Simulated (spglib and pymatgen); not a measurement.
**Sr₂CaTlCu₂O₇ in P4/mmm**

Space group P4/mmm (No. 123); a = b = 3.7820 Å, c = 12.2906 Å, α = β = γ = 90.00°

| atom | site | symmetry | x | y | z |
|---|---|---|---|---|---|
| Sr | 2h | 4mm | 0.5000 | 0.5000 | 0.2091 |
| Ca | 1d | 4/mmm | 0.5000 | 0.5000 | 0.5000 |
| Tl | 1a | 4/mmm | 0.0000 | 0.0000 | 0.0000 |
| Cu | 2g | 4mm | 0.0000 | 0.0000 | 0.3568 |
| O | 4i | 2mm. | 0.0000 | 0.5000 | 0.3719 |
| O | 2g | 4mm | 0.0000 | 0.0000 | 0.1721 |
| O | 1c | 4/mmm | 0.5000 | 0.5000 | 0.0000 |

Question: Generate every atomic position in the conventional cell.

Answer: 13 atoms, in fractional coordinates:

```tsv
atom	x	y	z
Sr	0.5000	0.5000	0.2091
Sr	0.5000	0.5000	0.7909
Ca	0.5000	0.5000	0.5000
Tl	0.0000	0.0000	0.0000
Cu	0.0000	0.0000	0.3568
Cu	0.0000	0.0000	0.6432
O	0.0000	0.5000	0.3719
O	0.0000	0.5000	0.6281
O	0.5000	0.0000	0.3719
O	0.5000	0.0000	0.6281
O	0.0000	0.0000	0.1721
O	0.0000	0.0000	0.8279
O	0.5000	0.5000	0.0000
```

Coordinates from mp-20824 of the Materials Project (computed, not measured). Analysis: spglib and pymatgen, 0.01 Å.
